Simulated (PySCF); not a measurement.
Gas-phase reaction: 2 Cs + 2 Cl = Cs2Cl2

Computed with PySCF (xtb for GFN2) and rigid-rotor harmonic-oscillator thermochemistry at 1 bar. The comparison is the NASA 1993 polynomial table, which mixes measured and estimated data. † marks an energy on the PBE0/def2-TZVP geometry and frequencies; other levels use their own. CCSD(T) freezes the core. Open shells (unrestricted): Cs (multiplicity 2), Cl (multiplicity 2); the rest are closed-shell singlets. GFN2 has no spin-polarisation term. Spin-orbit splitting is ignored; it lowers the true energy and changes the entropy of Cl. Cs: scalar-relativistic def2 core potential, no spin-orbit coupling. For this reaction the table lies outside the span of B3LYP, CCSD(T), M06-2X, MP2, PBE0, r2SCAN, ωB97M-V, ωB97X-V in their largest bases here; which side is off was not settled. CCSD(T) isn't extrapolated to the basis-set limit. The table's entry may be an old estimate for Cs2Cl2 (not checked at source).

```
level               ΔH°(298 K), kJ
------------------  --------------
table                      -1055.4
CCSD(T)/def2-SVP†           -908.4
GFN2-xTB                       ___
HF/def2-TZVP†                  ___
M06-2X/def2-TZVP†          -1035.4
PBE0/def2-QZVP†                ___
LDA/def2-TZVP†                 ___
ωB97M-V/def2-TZVP†         -1041.3
```

Problem. What belongs in the gaps?

Solution. 
- GFN2-xTB, ΔH°(298 K), kJ: -1025.7
- HF/def2-TZVP†, ΔH°(298 K), kJ: -782.1
- PBE0/def2-QZVP†, ΔH°(298 K), kJ: -1000.8
- LDA/def2-TZVP†, ΔH°(298 K), kJ: -1085.9
